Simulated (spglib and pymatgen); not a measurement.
**Tb(CoB)2 structure problem**

Tb(CoB)2: tetragonal, a = 3.5378 Å, b = 3.5378 Å, c = 9.4347 Å, α = 90.00°, β = 90.00°, γ = 90.00°.

Question: Give the spacings of the planes (0 2 -1) and (1 -2 3) and the angle between them.

Answer: d(0 2 -1) = 1.739 Å, d(1 -2 3) = 1.413 Å, angle between normals 150.2°; both lie in the zone [4 -1 -2].

Question: Compute d for (-2 3 3) and (-1 1 1) and their interplanar angle.

Answer: d(-2 3 3) = 0.937 Å, d(-1 1 1) = 2.418 Å, angle between normals 11.1°; both lie in the zone [0 -1 1].

Question: Compute d for (-2 1 1) and (2 -1 -1) and their interplanar angle.

Answer: d(-2 1 1) = 1.560 Å, d(2 -1 -1) = 1.560 Å, angle between normals 180.0°.

The structure is the DFT-relaxed one (GGA, GGA+U or r2SCAN) of Materials Project entry mp-3893. By spglib and pymatgen, symprec 0.01 Å.
